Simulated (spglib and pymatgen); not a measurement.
**ErBi₂ClO₄: a form to analyse**

The cell below is in an arbitrary setting: basis, origin, orientation and order of atoms are not standard.

```yaml
crystal:
  lattice:
    - [-0.03686, 4.78232, 9.30417]
    - [-4.33944, 1.95536, 7.56736]
    - [7.49728, -2.78444, -5.54230]
  atoms:
    - { symbol: Bi, position: [0.14061, 0.62695, 0.60366] }
    - { symbol: Bi, position: [0.14061, 0.07263, 0.60366] }
    - { symbol: Cl, position: [0.64061, 0.34979, 0.60366] }
    - { symbol: Er, position: [0.64061, 0.84979, 0.60366] }
    - { symbol: O, position: [0.64061, 0.19825, 0.10366] }
    - { symbol: O, position: [0.14061, 0.69825, 0.10366] }
    - { symbol: O, position: [0.14061, 0.00133, 0.10366] }
    - { symbol: O, position: [0.64061, 0.50133, 0.10366] }
```

Q: What is the symmetry of this crystal? Give space group, standard cell and sites.

A: Tetragonal, point group 4/mmm, Pearson symbol tP8; the primitive cell holds 8 atoms. Sites, in one of the equivalent choices of origin:

Space group P4/mmm (No. 123); a = b = 3.842 Å, c = 8.940 Å, α = β = γ = 90.00°

```csv
atom,site,symmetry,x,y,z
Er,1a,4/mmm,0.0000,0.0000,0.0000
Bi,2h,4mm,0.5000,0.5000,0.2772
Cl,1b,4/mmm,0.0000,0.0000,0.5000
O,4i,2mm.,0.0000,0.5000,0.1515
```

The structure is the DFT-relaxed one (GGA, GGA+U or r2SCAN) of Materials Project entry mp-549709. (spglib and pymatgen; tolerance 0.01 Å.)
